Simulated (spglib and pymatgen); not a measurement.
This cell was written in a non-standard basis with a shifted origin.

```
TiSb2
1.0
    0.00000     0.00000     5.79598
    0.00000    -6.70291     5.79598
    3.35146     3.35146     2.89799
Sb Ti
4 2
Cartesian
  3.06947  -0.44681   6.42061
  1.03124  -5.11150   6.42061
  1.03124  -0.44681   3.52262
  3.06947   1.59141   9.31860
  2.05036  -2.77916   7.86961
  2.05036  -2.77916  10.76760
```

Reduce this cell to its standard setting and name the space group.

Tetragonal, point group 4/mmm, Pearson symbol tI12; the primitive cell holds 6 atoms. Sites, in one of the equivalent choices of origin:

Space group I4/mcm (No. 140); a = 6.7029 Å, b = 6.7029 Å, c = 5.7960 Å, α = 90.00°, β = 90.00°, γ = 90.00°

| atom | site | symmetry | x | y | z |
|---|---|---|---|---|---|
| Ti | 4a | 422 | 0.0000 | 0.0000 | 0.2500 |
| Sb | 8h | m.2m | 0.1520 | 0.3480 | 0.0000 |

Coordinates from mp-568 of the Materials Project (computed, not measured). Analysis: spglib and pymatgen, 0.01 Å.
